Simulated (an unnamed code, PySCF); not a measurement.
Gas-phase reaction (SMILES): F[Si]F → F[Si] + F atom; the F-Si bond at the site shown breaks (other sites are not compared here).

Each molecule is optimised on its own at B3LYP-D3(BJ)/def2-TZVP (unnamed code). Correlated levels leave the core frozen unless marked. UHF or UKS for open shells. No spin-orbit coupling. No relativistic terms. Basis-set limits of correlation are two-point, X^-3; Hartree-Fock from the larger set. Unstable Hartree-Fock reference: F[Si]F. Thermal terms are rigid-rotor harmonic-oscillator values from B3LYP-D3(BJ) frequencies (PySCF) at 298.15 K and 1 atm. 1 Eh = 627.5095 kcal/mol. Atoms have translation alone.

```json
[
 {"species": "F[Si]F", "E, CCSD(T)/CBS(aug-cc-pV(T+d)Z,aug-cc-pV(Q+d)Z) (unnamed code) (Eh)": "-488.74893", "E, wB97X-V/def2-TZVPD (unnamed code) (Eh)": "-489.25960", "H - E (Eh)": "0.00890"},
 {"species": "F[Si]", "E, CCSD(T)/CBS(aug-cc-pV(T+d)Z,aug-cc-pV(Q+d)Z) (unnamed code) (Eh)": "-388.83234", "E, wB97X-V/def2-TZVPD (unnamed code) (Eh)": "-389.27958", "H - E (Eh)": "0.00527"},
 {"species": "F atom", "E, CCSD(T)/CBS(aug-cc-pV(T+d)Z,aug-cc-pV(Q+d)Z) (unnamed code) (Eh)": "-99.66595", "E, wB97X-V/def2-TZVPD (unnamed code) (Eh)": "-99.73522", "H - E (Eh)": "0.00236"}
]
```

Question: Work out ΔE and ΔH at 298.15 K at the first level, then ΔH at the second.

Answer: 
1. ΔE = [(-388.83234) + (-99.66595)] - [(-488.74893)] = 0.25064 Eh = 157.3 kcal/mol at CCSD(T)/CBS(aug-cc-pV(T+d)Z,aug-cc-pV(Q+d)Z).
2. The terms H - E add up to -0.00127 Eh, so ΔH = (0.25064 + (-0.00127))×627.5095 = 156.5 kcal/mol.
3. At wB97X-V/def2-TZVPD the same steps give ΔE = 153.6 and ΔH = 152.8 kcal/mol, a shift of -3.7 from the first level.
4. These values are not checked against measurement here, since the tables used lack a sound gas-phase enthalpy of formation for at least one species.
